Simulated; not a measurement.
Reaction (SMILES): F[Si](F)(F)Cl [chloro(trifluoro)silane] → F[Si](F)Cl + F atom (the F-Si bond at the site shown breaks; other sites are not compared here)
Geometries: B3LYP-D3(BJ)/def2-TZVP minima from the program. Frequencies are from the program.
Geometry of the first species:
```
Si
F 1 1.5719
F 1 1.5719 2 108.49
F 1 1.5719 2 108.49 3 117.68
Cl 1 2.0098 2 110.43 3 -121.16
```

Wanted: bond dissociation energy (enthalpy at 298 K, with B3LYP-D3(BJ) rigid-rotor harmonic-oscillator terms), in kcal/mol. Correlated levels leave the core frozen unless marked. UHF or UKS for open shells. Spin-orbit coupling is left out. No relativistic terms. CBS(X,Y): correlation extrapolated as X^-3; Hartree-Fock from the larger set. [CCSD(T)-MP2]/basis is that difference in the basis named.

| level | program | bond dissociation energy (kcal/mol) |
|---|---|---|
| BLYP-D4/def2-TZVPD | unnamed code + dftd4 | ? |
| revPBE/def2-TZVPD | unnamed code | 148.6 |
| PBE0-D4/def2-TZVP | unnamed code + dftd4 | 155.1 |
| r2SCANh-D4/def2-TZVPD | unnamed code + dftd4 | 155.5 |
| r2SCANh/def2-TZVPD | unnamed code | 155.3 |
| wB97M-V/def2-TZVPD | unnamed code | 160.8 |
| wB97X-V/def2-TZVPD | unnamed code | ? |
| B2GP-PLYP-D3(BJ)/def2-TZVPD | unnamed code + dftd3 | 159.0 |
| B2GP-PLYP-D4/def2-TZVPD | unnamed code + dftd4 | 159.1 |
| B2PLYP-D3(BJ)/def2-TZVPD | unnamed code + dftd3 | 158.1 |
| PBE-QIDH/def2-TZVPD | unnamed code | 158.1 |
| RPA@PBE/cc-pV(T+d)Z | unnamed code | 147.5 |
| SCS-MP2/6-31G | unnamed code | 114.4 |
| SCS-MP2/cc-pV(D+d)Z | unnamed code | 148.5 |
| CCSD/6-31G | unnamed code | ? |
| RI-MP2/CBS(cc-pV(T+d)Z,cc-pV(Q+d)Z)+[CCSD(T)-MP2]/cc-pV(T+d)Z | unnamed code | 164.1 |

### Question
What belongs in the gaps?

### Answer

- BLYP-D4/def2-TZVPD, bond dissociation energy (kcal/mol): 154.5
- wB97X-V/def2-TZVPD, bond dissociation energy (kcal/mol): 159.5
- CCSD/6-31G, bond dissociation energy (kcal/mol): 110.2
